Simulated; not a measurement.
Input (B3LYP/cc-pVDZ):

Input for the program:
```yaml
crystal:
  periodic: [false, false, false]
  atoms:
    - {symbol: O, position_ang: [0.09041697, 1.37791382, -0.18779456]}
    - {symbol: C, position_ang: [-0.00982598, -0.13004891, 0.40195624]}
    - {symbol: H, position_ang: [0.91810424, 1.83476373, 0.04877502]}
    - {symbol: H, position_ang: [-0.00181154, 0.04836753, 1.47563666]}
    - {symbol: C, position_ang: [-1.32283362, -0.63858445, -0.10532915]}
    - {symbol: C, position_ang: [1.22945583, -0.80489250, -0.09674474]}
    - {symbol: H, position_ang: [-1.33371987, -0.70917591, -1.19240562]}
    - {symbol: H, position_ang: [1.23837083, -0.87677422, -1.18375461]}
    - {symbol: H, position_ang: [-2.16546243, -0.03824823, 0.24093732]}
    - {symbol: H, position_ang: [2.14052577, -0.31882789, 0.25542016]}
    - {symbol: H, position_ang: [-1.46007508, -1.64261112, 0.30298611]}
    - {symbol: H, position_ang: [1.23250793, -1.81806075, 0.31204239]}
    - {symbol: H, position_ang: [-0.67255296, 1.93841150, 0.04342497]}
basis:
  gaussian:
    orbitals: cc-pVDZ
hamiltonian:
  xc: {name: B3LYP}
total_charge: 1
output: {forces: true}
```

Output:

```
WARN dft: RAYON_NUM_THREADS=1 ignored (pool sized by the plan → 1); use --threads N
Functional definition: B3LYP
integrals: 0.05 GiB planned
910 factors; integrals over basis functions are off by at most 1.2e-3 eV
mean field: 0.34 GiB planned
mean field evaluation 1: about -5282.6875 eV, gradient 8.2e1 eV
mean field evaluation 2: about -5275.6525 eV, gradient 1.0e2 eV
mean field evaluation 4: about -5297.3264 eV, gradient 4.7e0 eV
mean field evaluation 8: about -5297.6003 eV, gradient 3.0e-1 eV
mean field evaluation 16: about -5297.6005 eV, gradient 3.9e-5 eV
mean field -5297.60051694 eV, -194.6832281548 hartree, gradient 3.9e-5 eV, S^2 0.000000; 0 other end points of the search recorded, 0 dependent functions left out
the calculation of the forces begins
reference -5297.60075791 eV, -194.6832370103 hartree; 17, 17 occupied and 84, 84 virtual orbitals, 910 factors
Total energy: -5297.60075791 eV, -194.6832370103 hartree
Atom 0 at     0.090417     1.377914    -0.187795 Å, force    -0.019921    -0.316101    -0.201090 eV/Å
Atom 1 at    -0.009826    -0.130049     0.401956 Å, force     0.003341     0.040493    -0.208905 eV/Å
Atom 2 at     0.918104     1.834764     0.048775 Å, force     0.131185     0.170594     0.092382 eV/Å
Atom 3 at    -0.001812     0.048368     1.475637 Å, force     0.003134     0.067518     0.376143 eV/Å
Atom 4 at    -1.322834    -0.638584    -0.105329 Å, force     0.137123     0.106091     0.035965 eV/Å
Atom 5 at     1.229456    -0.804893    -0.096745 Å, force    -0.122434     0.123003     0.035092 eV/Å
Atom 6 at    -1.333720    -0.709176    -1.192406 Å, force    -0.012144    -0.033645    -0.361363 eV/Å
Atom 7 at     1.238371    -0.876774    -1.183755 Å, force     0.010095    -0.035094    -0.361288 eV/Å
Atom 8 at    -2.165462    -0.038248     0.240937 Å, force    -0.276286     0.184241     0.117030 eV/Å
Atom 9 at     2.140526    -0.318828     0.255420 Å, force     0.297069     0.146881     0.118958 eV/Å
Atom 10 at    -1.460075    -1.642611     0.302986 Å, force    -0.050848    -0.318174     0.132651 eV/Å
Atom 11 at     1.232508    -1.818061     0.312042 Å, force     0.008239    -0.322024     0.132850 eV/Å
Atom 12 at    -0.672553     1.938411     0.043425 Å, force    -0.108553     0.186216     0.091576 eV/Å
Dipole moment:     0.042734     0.668191     0.239438 e Å
```

The dipole moment of an ion depends on the origin.
